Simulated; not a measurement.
Converging the k-point mesh at a smearing width of 0.02 eV: TiAl (P4mm, 2 atoms in the cell)

```
CELL_PARAMETERS angstrom
      2.84415     0.00000     0.00000
      0.00000     2.84415     0.00000
      0.00000     0.00000     4.09035
ATOMIC_POSITIONS crystal
  Ti 0.00000 0.00000 0.01222
  Al 0.50000 0.50000 0.50000
```

Level of theory: PBE, PAW files (plane waves).

Base settings: basis.ecutwfc = 30.9 Ry; kpoints.mp_grid.grid = 12 12 8; hamiltonian.xc = pbe; hamiltonian.pseudopotentials = {kind: paw} (the program's default PAW files); scf.occupations.method = gaussian; scf.occupations.width = 0.0073 Ry.

In this ladder: scf.occupations.width = 0.0015 Ry.

The count of work is k-points × plane waves × bands × iterations; it is no time. 

The starting cell has typed, rounded lattice constants, without a prior relaxation at this level. Its lattice was rescaled by up to half a per cent. One atom was moved a little off its site on purpose. Spin polarisation is off. The program's pressure includes its estimate of the finite-basis (Pulay) stress.

```tsv
kpoints.mp_grid.grid	free energy less the last step's (meV/atom)	pressure (GPa)	largest difference of a force vector from the last step's (eV/Å)	count of work / last
4 4 3	38.86	-1.88	0.009	0.010
5 5 4	33.27	-1.88	0.002	0.017
6 6 4	-1.73	-1.93	0.014	0.025
7 7 5	3.98	-2.01	0.040	0.029
9 9 6	2.06	-1.98	0.007	0.050
10 10 7	0.96	-1.95	0.001	0.080
13 13 9	0.94	-1.99	0.006	0.12
15 15 11	-0.30	-2.02	0.004	0.21
19 19 13	-0.39	-1.99	0.002	0.37
22 22 16	0.16	-1.99	0.001	0.67
27 27 19	0.00	-1.99	0.000	1.0
```

Coarsest kpoints.mp_grid.grid that holds the pressure within 0.1 GPa of the last step, with all finer ones: 6 6 4, at 0.025 of the last step's count of work; the step before is off by 0.11 GPa.

Coarsest kpoints.mp_grid.grid that holds the forces within 0.02 eV/Å of the last step, with all finer ones: 9 9 6, at 0.050 of the last step's count of work; the step before is off by 0.040 eV/Å.

Coarsest kpoints.mp_grid.grid that holds the free energy within 0.5 meV/atom of the last step, with all finer ones: 15 15 11, at 0.21 of the last step's count of work; the step before is off by 0.94 meV/atom.

Keys are those of the program.
